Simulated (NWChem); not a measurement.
```csv
,SMILES,formula,geometry optimised at
A,C#C[Si@H](O)[SiH3],C2H6OSi2,B3LYP/6-31G* (spherical d)
B,[GaH2][AsH2],GaAsH4,PBE-D3(BJ)/def2-SVP
C,[Ga]([F])([F])[CH3],CH3F2Ga,PBE0/def2-SVP
D,CO[Si@H](F)Cl,CH4ClFOSi,PBE-D3(BJ)/def2-SVP
```

Q: Rank by dipole moment, lowest first, as NWChem gives it at Hartree-Fock/3-21G. Flexible species stand in one conformer each, which need not be the lowest.

A: B (1.10 D), D (1.86 D), A (2.24 D), C (3.46 D)
